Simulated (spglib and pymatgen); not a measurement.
Film: CeGa2, P6/mmm (No. 191), a = b = 4.2507 Å, c = 4.3388 Å, α = β = 90.00°, γ = 120.00°.

Substrate: Al2O3, R-3c, hexagonal axes (No. 167), a = b = 4.8050 Å, c = 13.1162 Å, α = β = 90.00°, γ = 120.00°; face (100).

Problem. Find a small coincidence cell for low-index faces of CeGa2 on Al2O3 (100), and its misfit.

Solution. One answer among several that fit: lattice matching after Zur and McGill, cells up to 250 Å², about 3 % in length and 1 % in angle, strain as put on the film; geometry alone, chemistry at the interface ignored.

```tsv
film face	film meshes	substrate meshes	area (Å²)	side 1 (Å)	side 2 (Å)	angle (°)	strain 1 (%)	strain 2 (%)
(001)	12	3	189.1	13.12	14.42	90.0	+2.9	-2.1
(100)	none	–	–	–	–	–	–	–
(110)	6	3	189.1	13.12	14.42	90.0	+0.8	-2.1
(101)	none	–	–	–	–	–	–	–
```

Al2O3: Coordinates from mp-1143 of the Materials Project (computed, not measured).

The structure is the DFT-relaxed one (GGA, GGA+U or r2SCAN) of Materials Project entry mp-2209. By spglib and pymatgen, symprec 0.01 Å.
